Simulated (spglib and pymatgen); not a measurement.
Simulated powder pattern, Cu Kα1, λ = 1.54056 Å (kinematic, ideal powder, no thermal factors, no anomalous dispersion; the 14 strongest lines at most, above 1 %, up to 2θ = 90°):

```
2θ (°)  I/Imax (%)
------  ----------
13.02           56
14.89         10.0
15.41           17
26.22           22
27.16           22
27.51           44
31.18          100
31.83           49
40.30           18
43.61           16
44.56           34
45.74           17
45.75           33
56.80           17
```

Question: To which candidate does the pattern belong?
A. RhI3, C2/m (No. 12), a = 6.8663 Å, b = 11.8926 Å, c = 7.1085 Å, α = γ = 90.00°, β = 107.15°
B. CuI, P6₃mc (No. 186), a = b = 4.2437 Å, c = 6.9884 Å, α = β = 90.00°, γ = 120.00°
C. CuI, P4/nmm, origin choice 1 (No. 129), a = b = 4.0902 Å, c = 6.5515 Å, α = β = γ = 90.00°
D. Si2Rh3, P-3m1 (No. 164), a = b = 3.9695 Å, c = 5.0621 Å, α = β = 90.00°, γ = 120.00°

Answer: A, RhI3, C2/m (No. 12), a = 6.8663 Å, b = 11.8926 Å, c = 7.1085 Å, α = γ = 90.00°, β = 107.15°

Other candidates: Si2Rh3, DFT-relaxed, Materials Project mp-1207013; CuI, DFT-relaxed, Materials Project mp-22863; CuI, DFT-relaxed, Materials Project mp-569346.

Coordinates from mp-1206891 of the Materials Project (computed, not measured). Worked out with spglib and pymatgen to 0.01 Å.
